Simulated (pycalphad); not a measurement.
# Freezing of Al-Zn-Sn alloys with rising Zn

All values are pycalphad results on the COST 507 light-alloy database (1999) (1 atm), not direct measurements. The data set is of 1999 and partly superseded. Phase fractions are per mole of atoms.

Scheil-Gulliver runs (no diffusion in the solid, steps of 2 K) beside full equilibrium.

```tsv
alloy	liquidus (°C)	Scheil, half solid (°C)	Scheil, 80 % solid (°C)	Scheil, invariant end (°C)	liquid left at that end	equilibrium solidus (°C)
Al-0.2076Zn-28.45Sn (wt.%)	620	601	581	197	0.00	228
Al-0.8275Zn-28.34Sn (wt.%)	619	599	577	197	0.01	226
Al-2.459Zn-28.07Sn (wt.%)	616	595	567	197	0.05	219
Al-3.262Zn-27.94Sn (wt.%)	615	593	561	197	0.07	216
```
